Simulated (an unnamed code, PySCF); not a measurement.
Isomers of CH5BSi. All species are isolated molecules in the gas phase. One relaxed conformer stands for each flexible species; it need not be the lowest. Strings in code marks are SMILES.

Quantity: electronic energy of isomers of CH5BSi relative to `[H]/B=C\[SiH3]`, in kJ/mol. The restricted reference of `[H]/B=[SiH]/C`, `B[SiH]=C` and `CB=[SiH2]` is unstable towards unrestricted orbitals.

Level 1: frozen-core MP2/cc-pVQZ // r2SCAN-D4/def2-TZVP (unnamed code)
Level 2: PBE/6-31G* // r2SCAN-D4/def2-TZVP (PySCF)
Level 3: frozen-core MP2/6-31G* // r2SCAN-D4/def2-TZVP (PySCF)
Level 4: HF/cc-pVQZ // r2SCAN-D4/def2-TZVP (unnamed code)

```
species          level 1  level 2  level 3  level 4
---------------  -------  -------  -------  -------
`BC=[SiH2]`         5.04    -6.27    -8.01    12.79
`[H]/B=[SiH]/C`    134.5    100.8    122.4    133.8
`CB=[SiH2]`        104.9     50.3     87.3    115.0
`C=B[SiH3]`         45.2    26.22     42.2    29.57
`B1C[SiH2]1`       40.69    13.46    35.91     73.4
`B[SiH]=C`          75.8     43.7     55.2     85.7
```
